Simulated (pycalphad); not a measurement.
All values are pycalphad results on the COST 507 light-alloy database (1999) (1 atm), not direct measurements. The data set is of 1999 and partly superseded. Amounts are mole fractions of atoms.

### Question
Compare equilibrium and Scheil-Gulliver solidification of Al-26.93Zn (wt.%).

### Answer
Both start at the liquidus, 886 K. In full equilibrium the last liquid goes at 826 K (range 60 K), and at 825 K the alloy holds fcc. With no diffusion in the solid (Scheil-Gulliver, steps of 2 K) the liquid lasts to an invariant point at 654 K (range 232 K), where the last 0.03 of it freezes; the solid then holds fcc 0.98, hcp (Zn) 0.02.

```csv
"last step ahead of the change, T (K)",liquid left there,liquid composition there (wt.%),solids forming below it
886,1.00,26.9 Zn,fcc
654,0.03,94.8 Zn,fcc + hcp (Zn)
```
Solids once formed stay as they are in this model, so peritectic reactions do not proceed; the changes are located to one step.
